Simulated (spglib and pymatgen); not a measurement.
MgCd$_{3}$ in P6₃/mmc

Space group P6₃/mmc (No. 194); a = b = 6.332 Å, c = 4.854 Å, α = β = 90.00°, γ = 120.00°

```json
[
 {"atom": "Mg", "site": "2c", "symmetry": "-6m2", "x": "0.3333", "y": "0.6667", "z": "0.2500"},
 {"atom": "Cd", "site": "6h", "symmetry": "mm2", "x": "0.3340", "y": "0.1670", "z": "0.2500"}
]
```

Decompose the zone-centre vibrations into irreducible representations and say which are IR or Raman active.

Point group 6/mmm, 8 atoms in the primitive cell, 24 modes. Γ = A1g + A2g + 2B1g + E1g + 3E2g + 2A2u + B1u + B2u + 3E1u + E2u. Acoustic: A2u + E1u. IR active: A2u + 2E1u. Raman active: A1g + E1g + 3E2g. Silent: A2g + 2B1g + B1u + B2u + E2u. (Labels as in phonopy's character tables, standard setting.)

Structure: Materials Project mp-30491, relaxed with DFT. Analysis: spglib and pymatgen, 0.01 Å.
